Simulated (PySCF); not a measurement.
Gas-phase reaction: 2 C2H5F ⇌ 2 HF + C4H8 (isobutene)

Computed with PySCF and rigid-rotor harmonic-oscillator thermochemistry at 1 bar. † marks an energy on the PBE0/def2-TZVP geometry and frequencies; other levels use their own. CCSD(T) freezes the core. 6-31G* has spherical d functions here. All species are closed-shell singlets. CCSD(T) isn't extrapolated to the basis-set limit.

| level | ΔH°(298 K), kJ |
|---|---|
| CCSD(T)/def2-SVP† | (withheld) |
| HF/6-31G* | 84 |
| PBE0/def2-QZVP† | (withheld) |
| PBE0/def2-TZVP | 22 |
| LDA/def2-TZVP† | 39 |
| ωB97X-V/def2-TZVP† | (withheld) |

### Question
Complete the blanks.

### Answer

- CCSD(T)/def2-SVP†, ΔH°(298 K), kJ: 15
- PBE0/def2-QZVP†, ΔH°(298 K), kJ: 8
- ωB97X-V/def2-TZVP†, ΔH°(298 K), kJ: 32
